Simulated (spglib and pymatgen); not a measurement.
Space group P3m1 (No. 156); a = 5.657 Å, b = 5.657 Å, c = 13.928 Å, α = 90.00°, β = 90.00°, γ = 120.00°

```csv
atom,site,symmetry,x,y,z
Ca,1a,3m.,0.0000,0.0000,0.5841
Ca,1c,3m.,0.6667,0.3333,0.9133
Bi,1c,3m.,0.6667,0.3333,0.6660
Bi,1b,3m.,0.3333,0.6667,0.0113
Bi,1a,3m.,0.0000,0.0000,0.3251
Bi,1b,3m.,0.3333,0.6667,0.2531
Au,3d,.m.,0.3356,0.1678,0.1222
Au,3d,.m.,0.0004,0.5002,0.4596
Au,3d,.m.,0.1667,0.3334,0.7925
Au,1c,3m.,0.6667,0.3333,0.2924
Au,1b,3m.,0.3333,0.6667,0.6251
Au,1a,3m.,0.0000,0.0000,0.9564
```

Problem. Do the factor-group analysis of the Γ-point phonons.

Solution. Point group 3m, 18 atoms in the primitive cell, 54 modes. Γ = 15A1 + 3A2 + 18E. Acoustic: A1 + E. IR active: 14A1 + 17E. Raman active: 14A1 + 17E. Silent: 3A2. (Labels as in phonopy's character tables, standard setting.)

The structure is the DFT-relaxed one (GGA, GGA+U or r2SCAN) of Materials Project entry mp-1227488. Analysis: spglib and pymatgen, 0.01 Å.
